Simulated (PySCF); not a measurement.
Br3Si, SMILES Br[Si](Br)Br, multiplicity 2. Geometry: PBE0-D3(BJ)/def2-SVP. The isomer is the one that the SMILES or the coordinates give; other isomers of the formula were not compared.

All values below come from PySCF with PBE0-D3(BJ)/def2-SVP.

Harmonic wavenumbers (cm⁻¹): 99, 99, 158, 347, 477, 477. Rotational constants (GHz): 0.9317, 0.9317, 0.4776; symmetry number 3.

Work out the zero-point energy and the ideal-gas rigid-rotor harmonic-oscillator thermochemistry at 298.15 K and 1 atm.

ZPE = ½ Σ hcν = ½ × 1656 cm⁻¹ = 2.37 kcal/mol. H − E(el) = 6.59 kcal/mol. Entropy in cal/(mol K): translation 42.65, rotation 28.85, vibration 12.14, spin 1.38, total 85.02. G − E(el) = -18.76 kcal/mol. Cp = 17.93 cal/(mol K). Modes under 150 cm⁻¹ make the vibrational entropy uncertain.
